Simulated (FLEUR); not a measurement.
# Energy mapping worked by hand: 1 ML Fe on Pt(001), 2 substrate layers

Aim: get Heisenberg couplings of 1 ML Fe on Pt(001), 2 substrate layers from the energies of collinear orders, with pencil and paper, and test them on an order left out of the fit.

Program: FLEUR MaX-R8.1. Level of theory: PBE; all-electron FLAPW film, Dirac cores, scalar-relativistic bands. Results are calculated unless marked as measured.

### 1. The structure

The cell holds 3 atoms: 2 Pt and 1 Fe. Its edges and angles: a = 2.773 Å, b = 2.773 Å, c = 17.738 Å, α = 90.0°, β = 90.0°, γ = 90.0°. Pseudomorphic film on a typed substrate lattice, hard-sphere layer spacings, unrelaxed. Vacuum lies along c.

Structure file:

```xyz
3
Lattice="2.7731 0.0000 0.0000 0.0000 2.7731 0.0000 0.0000 0.0000 17.7383" Properties=species:S:1:pos:R:3
Pt    0.0000    0.0000    7.0000
Pt    1.3866    1.3866    8.9609
Fe    0.0000    0.0000   10.7383
```

### 2. The parallel order

All energies count from this run.

inpgen writes inp.xml from crystal.txt; cutoffs, mixing, functional, smearing and local orbitals are then set in the file. The k list default-1 (kpts.xml, not shown) is a Γ-centred 10×10×1 mesh; where the ranks do not divide the number of points, some are split in two of half the weight.

Contents of inp.xml:

```
<?xml version="1.0" encoding="UTF-8" standalone="no"?>
<fleurInput fleurInputVersion="0.39">
   <comment>
      FePt2
   </comment>
   <calculationSetup>
      <cutoffs Kmax="3.6" Gmax="10.8" GmaxXC="10.8" numbands="0"/>
      <scfLoop itmax="120" minDistance="0.00002" maxIterBroyd="15" imix="Anderson" alpha="0.03" precondParam="0.0" spinf="2.0" sdNocoIR="T"/>
      <coreElectrons ctail="T" frcor="F" kcrel="0" coretail_lmax="0"/>
      <xcFunctional name="pbe" relativisticCorrections="F"/>
      <magnetism jspins="2"/>
      <soc l_soc="F" theta="0.0" phi="0.0" spav="F"/>
      <expertModes spex="0" secvar="F"/>
      <geometryOptimization l_f="F" forcealpha="1.0" forcemix="BFGS" epsdisp="0.00001" epsforce="0.00001"/>
      <ldaU l_linMix="F" mixParam="0.05" spinf="1.0"/>
   </calculationSetup>
   <cell>
      <bzIntegration valenceElectrons="48.0" mode="hist" fermiSmearingEnergy="0.00110248">
         <kPointListSelection listName="default-1"/>
         <xi:include xmlns:xi="http://www.w3.org/2001/XInclude" href="kpts.xml"> </xi:include>
      </bzIntegration>
      <xi:include xmlns:xi="http://www.w3.org/2001/XInclude" href="sym.xml"> </xi:include>
      <filmLattice scale="1.0" dVac="12.62" dTilda="15.12">
         <bravaisMatrixFilm>
            <row-1>    5.2404580976381219     0.0000000000000000</row-1>
            <row-2>    0.0000000000000000     5.2404580976381219</row-2>
         </bravaisMatrixFilm>
         <vacuumEnergyParameters vacuum="1" spinUp="-.25" spinDown="-.25"/>
         <vacuumEnergyParameters vacuum="2" spinUp="-.25" spinDown="-.25"/>
      </filmLattice>
   </cell>
   <atomSpecies>
      <species name="Platinum (Pt)" element="Pt" atomicNumber="78">
         <mtSphere radius="2.38" gridPoints="787" logIncrement="0.017"/>
         <atomicCutoffs lmax="8" lnonsphr="6"/>
         <electronConfig flipSpins="F">
            <coreConfig>(1s1/2) (2s1/2) (2p1/2) (2p3/2) (3s1/2) (3p1/2) (3p3/2) (4s1/2) (3d3/2) (3d5/2) (4p1/2) (4p3/2) (5s1/2) (4d3/2) (4d5/2) (4f5/2) (4f7/2)</coreConfig>
            <valenceConfig>(5p1/2) (5p3/2) (6s1/2) (5d3/2) (5d5/2)</valenceConfig>
            <stateOccupation state="(6s1/2)" spinUp="0.500000" spinDown="0.500000"/>
            <stateOccupation state="(5d3/2)" spinUp="1.800000" spinDown="1.800000"/>
            <stateOccupation state="(5d5/2)" spinUp="2.700000" spinDown="2.700000"/>
         </electronConfig>
         <energyParameters s="6" p="6" d="5" f="5"/>
         <lo type="SCLO" l="1" n="5" eDeriv="0"/>
      </species>
      <species name="Iron (Fe) 2.800" element="Fe" atomicNumber="26">
         <mtSphere radius="2.38" gridPoints="787" logIncrement="0.016"/>
         <atomicCutoffs lmax="8" lnonsphr="6"/>
         <electronConfig flipSpins="F">
            <coreConfig>(1s1/2) (2s1/2) (2p1/2) (2p3/2)</coreConfig>
            <valenceConfig>(3s1/2) (3p1/2) (3p3/2) (4s1/2) (3d3/2) (3d5/2)</valenceConfig>
            <stateOccupation state="(3d3/2)" spinUp="1.4" spinDown="1.0"/>
            <stateOccupation state="(3d5/2)" spinUp="3.0" spinDown="0.6"/>
         </electronConfig>
         <energyParameters s="4" p="4" d="3" f="4"/>
         <lo type="SCLO" l="0" n="3" eDeriv="0"/>
         <lo type="SCLO" l="1" n="3" eDeriv="0"/>
      </species>
   </atomSpecies>
   <atomGroups>
      <atomGroup species="Platinum (Pt)">
         <filmPos label="                   1">.0000000000 .0000000000 -3.5321940062</filmPos>
         <force calculate="T" relaxXYZ="TTT"/>
      </atomGroup>
      <atomGroup species="Platinum (Pt)">
         <filmPos label="                   2">1.000/2.000 1.000/2.000 .1733682635</filmPos>
         <force calculate="T" relaxXYZ="TTT"/>
      </atomGroup>
      <atomGroup species="Iron (Fe) 2.800">
         <filmPos label="                   3">.0000000000 .0000000000 3.5321940062</filmPos>
         <force calculate="T" relaxXYZ="TTT"/>
      </atomGroup>
   </atomGroups>
   <output dos="F" band="F" slice="F">
      <bandDOS minEnergy="-.5*Htr" maxEnergy="0.5*Htr" sigma="0.015" storeEVData="T"/>
      <plotting iplot="0" polar="F">
         <plot TwoD="T" vec1="  1.0  0.0  0.0" vec2="  0.0  1.0  0.0" vec3="  0.0  0.0  1.0" zero="  0.0  0.0 -0.5" file="plot"/>
      </plotting>
      <moessbauerParams electricFieldGradient="F" isomerShift="F" coreHyperfine="F" valenceHyperfine="F"/>
   </output>
</fleurInput>
```

Contents of crystal.txt:

```
FePt2
&input film=T cartesian=F /
2.77313100000  0.00000000000  0.00000000000
0.00000000000  2.77313100000  0.00000000000
0.00000000000  0.00000000000  1.00000000000
1.8897261246
1.0 1.0 1.0

3
78 0.00000000000  0.00000000000  -3.53219400619
78 0.50000000000  0.50000000000  0.17336826352
26 0.00000000000  0.00000000000  3.53219400619 : 2.800

&kpt div1=10 div2=10 div3=1 gamma=T /
```

Started as:

```
OMP_NUM_THREADS=1 inpgen -f crystal.txt > inpgen.log  # inp.xml is then edited as shown
OMP_NUM_THREADS=1 mpirun -n 4 fleur_MPI > fleur.log
```

Log:

```text
Welcome to FLEUR        (www.flapw.de)
      MaX-Release 8.1          (www.max-centre.eu)

 ========== k-point set info ==========
 Selected k-point list: default-1
 k-point list type: mesh
 0 x 0 x 0
 Number of k points: 24

 [... set-up left out ...]
 Iteration:     1   Distance:      51.72804330 me/bohr^3
 Iteration:     2   Distance:      29.25708989 me/bohr^3
 Iteration:     3   Distance:      14.61718974 me/bohr^3
 Iteration:     4   Distance:      14.46111901 me/bohr^3
 Iteration:     5   Distance:      14.29649948 me/bohr^3
[...]
<sumOfEigenvalues value="   -23492.5198617971">
               <coreElectrons value="-23440.7557164849"/>
               <valenceElectrons value="-51.7641453122"/>
            </sumOfEigenvalues>
         [... left out ...]
            <freeEnergy value="-38166.1890153145"/>
            <extrapolationTo0K value="-38166.1887316730"/>
         </totalEnergy>
         <densityConvergence units="me/bohr^3">
            <chargeDensity spin="1" distance="0.0000046179"/>
            <chargeDensity spin="2" distance="0.0000130635"/>
            <overallChargeDensity distance="0.0000124595"/>
            <spinDensity distance="0.0000151235"/>
         </densityConvergence>
      </iteration>
```

Elapsed: 76 s, on 4 MPI ranks of Intel Xeon Platinum 8488C (Sapphire Rapids), shared host; peak memory 0.35 GiB.

Spin moment in the muffin-tin sphere by atom:

| atom | spin moment in the muffin-tin sphere (μB) |
| --- | --- |
| Pt1 | 0.05 |
| Pt2 | 0.32 |
| Fe3 | 3.11 |

Numbers from this step:

| Item | Value |
| --- | --- |
| free energy | -1038554.9108 eV |
| program's band gap on this mesh (in a metal only a level spacing) | 0.009784 eV |
| magnetization | 3.501 μB |
| final state | ferromagnetic |

After 50 cycles the largest moment stands at 3.11 μB.

### 3. The orders used for the fit

The other orders were run with the same settings, on meshes that hold the same points. Free energies are divided by the number of Fe atoms; q is in fractions of the reciprocal vectors of the first run's cell.

| order | atoms | mesh | free energy (eV) | eV per Fe | largest moment (μB) |
| --- | --- | --- | --- | --- | --- |
| F + | 3 | 10×10×1 | -1038554.9108 | -1038554.9108 | 3.11 |
| AF q=(1/2,1/2,0) +- | 6 | 5×10×1 | -2077109.8054 | -1038554.9027 | 3.09 |

### 4. Counting neighbours

With E = −Σ J e_i·e_j over ordered pairs of unit vectors, turning a neighbour from parallel to opposed costs 2J a Fe atom. So an order lies 2 Σ n J over the parallel one, n being the opposed neighbours in each shell.

| shell | distance (Å) | neighbours | opposed in AF q=(1/2,1/2,0) +- | opposed in AF q=(0,1/2,0) +- |
| --- | --- | --- | --- | --- |
| J1 | 2.77 | 4 | 4 | 2 |
| J2 | 3.92 | 4 | 0 | 4 |

Only J1 is kept.

### 5. Solving

```
2 × 4 × J1 = +8.1 meV    (AF q=(1/2,1/2,0) +-)
J1 = +1.01 meV
```

### 6. The test

The couplings now give the orders that were left out:

```
2 × 2 × (+1.01) = +4.0 meV    (AF q=(0,1/2,0) +-)
```

The runs themselves:

| order | atoms | mesh | free energy (eV) | eV per Fe | largest moment (μB) | over the parallel order (meV) | foretold (meV) |
| --- | --- | --- | --- | --- | --- | --- | --- |
| AF q=(0,1/2,0) +- | 6 | 10×5×1 | -2077109.7556 | -1038554.8778 | 3.01 | +33.0 | +4.0 |

### 7. One more shell

One try is to add the next shell, though changing moments can also cause the miss. Both differences then fix both couplings, and no order is left for a test.

```
2 × 4 × J1 = +8.1 meV    (AF q=(1/2,1/2,0) +-)
2 × 2 × J1 + 2 × 4 × J2 = +33.0 meV    (AF q=(0,1/2,0) +-)
J1 = +1.01 meV
J2 = +3.62 meV
```

### 8. Summary of results

```
effective coupling of the reversed pairs, counted on J1 (Fe–Fe at 2.77 Å) : 1.01 meV
largest miss on the orders left out                                       : 29 meV
J1 with two shells                                                        : 1.01 meV
J2 with two shells                                                        : 3.62 meV
```

**Reading.** The model misses the order left out by 29 meV, 88 % of the largest distance from the parallel order, so it fails: these couplings alone don't describe the crystal. With the next shell added the couplings are J1 = +1.01 and J2 = +3.62 meV, untested. The largest moments of the orders differ by 3.2 % of the greatest. One difference fixes one number: it sums all reversed shells and need not be the coupling of the nearest one, even in sign. A substrate of 2 unrelaxed layers is a model; thickness and relaxation can move these numbers.

[Logs and program files are shortened in this print: banners, set-up blocks, solver, clock and traceback lines can be left out without a mark of their own.]

[Logs are printed without paths, hosts, clocks, repeated set-up lines and the standing remarks that a program may print on its own settings, such as how far it seeks lower states.]

[Hosts, paths, dates, database ids (printed as entryN), source tags and the programs' standing remarks are cut or masked in the printed files.]

[Where a cell is said to come from a database of computed structures, the database is the Materials Project.]
